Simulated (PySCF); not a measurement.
Computed IR spectrum (relative IR intensity) of a molecule C3H6O2Si. Coordinates come from a PBE0-D3(BJ)/def2-SVP optimisation. The values are those of a single conformer. All values below come from PySCF 2.14.0 with PBE0-D3(BJ)/def2-SVP. Frequencies are harmonic and unscaled.

Lines under 2 % of the strongest are left out, and lines within 2 cm⁻¹ are merged.

| ν (cm⁻¹) | relative intensity |
|---|---|
| 89 | 2.0 |
| 322 | 3.5 |
| 379 | 2.4 |
| 618 | 5.7 |
| 648 | 8.2 |
| 696 | 8.8 |
| 775 | 27 |
| 836 | 20 |
| 891 | 13 |
| 948 | 77 |
| 975 | 32 |
| 1024 | 2.3 |
| 1119 | 23 |
| 1142 | 6.5 |
| 1337 | 2.2 |
| 1380 | 6.0 |
| 1451 | 3.6 |
| 1922 | 100 |
| 2235 | 40 |
| 2244 | 49 |
| 3039 | 9.1 |
| 3062 | 3.5 |
| 3165 | 3.5 |

### Question
Identify the compound among the candidates.
A. C=C1OC[Si@@H]1O
B. CC1=C[Si@H](O)O1
C. O=C1CCO[SiH2]1
D. C[C@H]1O[SiH2]C1=O

### Answer
D, C[C@H]1O[SiH2]C1=O
